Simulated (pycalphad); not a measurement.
Effect of Ti content in W-Ti

Source of the numbers: pycalphad with the COST 507 light-alloy database (1999); pressure 1 atm. No gas phase is included, though pure Ti would boil below 3688 K. These are 1990s assessments: newer ones move some temperatures and phases. Amounts are mole fractions of atoms. Diffusion is slow at the low end, where real alloys seldom reach equilibrium.

| alloy | liquidus (K) | first solid | solidus (K) | phases at 1375 K |
|---|---|---|---|---|
| W-0.43Ti (at.%) | 3688 | BCC_A2 | 3670 | BCC_A2 1.00 |
| W-0.87Ti (at.%) | [?] | BCC_A2 | [?] | BCC_A2 1.00 |
| W-1.3Ti (at.%) | 3675 | BCC_A2 | 3620 | BCC_A2 1.00 |
| W-1.74Ti (at.%) | 3668 | BCC_A2 | 3596 | BCC_A2 1.00 |
| W-5.22Ti (at.%) | 3617 | BCC_A2 | 3407 | BCC_A2 1.00 |
| W-6.96Ti (at.%) | 3593 | BCC_A2 | 3312 | BCC_A2 1.00 |

Q: Some entries are withheld; supply them.

A: 
- W-0.87Ti (at.%), liquidus (K): 3681
- W-0.87Ti (at.%), solidus (K): 3645

BCC_A2 is bcc.
